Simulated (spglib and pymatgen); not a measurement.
```cif
data_H4Br4O4Pb4
_chemical_formula_sum 'H4 Pb4 Br4 O4'
_space_group_name_H-M_alt 'Pnma'
_space_group_IT_number 62
_space_group_name_Hall '-P 2ac 2n'
_cell_length_a 7.50472
_cell_length_b 4.14855
_cell_length_c 10.17900
_cell_angle_alpha 90.000
_cell_angle_beta 90.000
_cell_angle_gamma 90.000
loop_
_space_group_symop_operation_xyz
  'x, y, z'
  '-x, -y, -z'
  '-x+1/2, -y, z+1/2'
  'x+1/2, y, -z+1/2'
  'x+1/2, -y+1/2, -z+1/2'
  '-x+1/2, y+1/2, z+1/2'
  '-x, y+1/2, -z'
  'x, -y+1/2, z'
loop_
_atom_site_label
_atom_site_type_symbol
_atom_site_symmetry_multiplicity
_atom_site_Wyckoff_symbol
_atom_site_fract_x
_atom_site_fract_y
_atom_site_fract_z
_atom_site_occupancy
H1 H 4 c 0.20193 0.75000 0.11419 1
Pb1 Pb 4 c 0.19560 0.25000 0.91581 1
Br1 Br 4 c 0.44563 0.25000 0.17985 1
O1 O 4 c 0.12235 0.75000 0.03835 1
```

Question: Do the factor-group analysis of the Γ-point phonons.

Answer: Point group mmm, 16 atoms in the primitive cell, 48 modes. Γ = 8Ag + 4B1g + 8B2g + 4B3g + 4Au + 8B1u + 4B2u + 8B3u. Acoustic: B1u + B2u + B3u. IR active: 7B1u + 3B2u + 7B3u. Raman active: 8Ag + 4B1g + 8B2g + 4B3g. Silent: 4Au. (Labels as in phonopy's character tables, standard setting.)

The structure is the DFT-relaxed one (GGA, GGA+U or r2SCAN) of Materials Project entry mp-643727. Analysis: spglib and pymatgen, 0.01 Å.
